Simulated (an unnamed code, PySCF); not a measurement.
Reaction (SMILES): CC(=O)[O-] → [CH2-]OC=O
Each molecule is optimised on its own at B3LYP-D3(BJ)/def2-TZVP (unnamed code), one conformer each, not searched for the lowest.

Property: isomerisation energy (enthalpy at 298 K, with B3LYP-D3(BJ) rigid-rotor harmonic-oscillator terms from PySCF), in kJ/mol. Cores are frozen in the correlated levels unless marked. Spin-orbit coupling is left out. No relativistic terms. Anions need diffuse functions: aug- sets have them; def2-D sets add few; the other sets have none. Basis-set limits of correlation are two-point, X^-3; Hartree-Fock from the larger set. The bracket is a focal-point correction in the basis named.

```csv
level,program,isomerisation energy (kJ/mol)
revPBE-D3(BJ)/def2-TZVPD,unnamed code + dftd3,___
PBE0/STO-3G,unnamed code,214.4
CAM-B3LYP-D3(BJ)/def2-TZVPD,unnamed code + dftd3,285.8
CAM-B3LYP/def2-TZVPD,unnamed code,285.7
B2PLYP-D3(BJ)/def2-TZVPD,unnamed code + dftd3,285.0
"RI-MP2/CBS(aug-cc-pVTZ,aug-cc-pVQZ)+[CCSD(T)-MP2]/aug-cc-pVTZ",unnamed code,284.0
```

**Question.** Some entries are withheld; supply them.

**Answer.** 
- revPBE-D3(BJ)/def2-TZVPD, isomerisation energy (kJ/mol): 272.2
